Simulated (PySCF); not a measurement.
Gas-phase reaction: 3 H3SiN(CH3)2 ⇌ 3 H3SiNH2 + 2 C3H6 (cyclic)

Energies from PySCF, thermal terms from the rigid-rotor harmonic-oscillator model, ideal gas at 1 bar. † marks an energy on the PBE0/def2-TZVP geometry and frequencies; other levels use their own. MP2 freezes the core. All species are closed-shell singlets. H3SiNH2: computed as isolated molecules; such fragments, hydroxides, amides, oligomers or adducts are transient or little studied in the gas. MP2 isn't extrapolated to the basis-set limit.

MP2/def2-SVP† gives ΔH°(298 K) = 71 kJ.

Task: What do PBE/def2-SVP, M06-2X/def2-TZVP†, PBE0/def2-SVP† give?

Result: PBE/def2-SVP: 79 kJ; M06-2X/def2-TZVP†: 40 kJ; PBE0/def2-SVP†: 75 kJ. For scale, ΔH°(298 K) is 71 kJ at this level, 42 kJ at ωB97M-V/def2-TZVP†, and runs from 14 to 224 kJ over the 19 levels computed.
